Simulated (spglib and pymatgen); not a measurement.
Ga(MoS2)4: trigonal, a = 6.9871 Å, b = 6.9871 Å, c = 16.8367 Å, α = 90.00°, β = 90.00°, γ = 120.00°.

Problem. Give the spacings of the planes (323) and (2 2 -1) and the angle between them.

Solution. d(323) = 1.348 Å, d(2 2 -1) = 1.737 Å, angle between normals 20.9°; both lie in the zone [-8 9 2].

Problem. Compute d for (3 2 -2) and (-2 3 1) and their interplanar angle.

Solution. d(3 2 -2) = 1.370 Å, d(-2 3 1) = 2.266 Å, angle between normals 79.0°; both lie in the zone [8 1 13].

Problem. Compute d for (310) and (100) and their interplanar angle.

Solution. d(310) = 1.678 Å, d(100) = 6.051 Å, angle between normals 13.9°; both lie in the zone [0 0 -1].

The structure is the DFT-relaxed one (GGA, GGA+U or r2SCAN) of Materials Project entry mp-559694. Worked out with spglib and pymatgen to 0.01 Å.
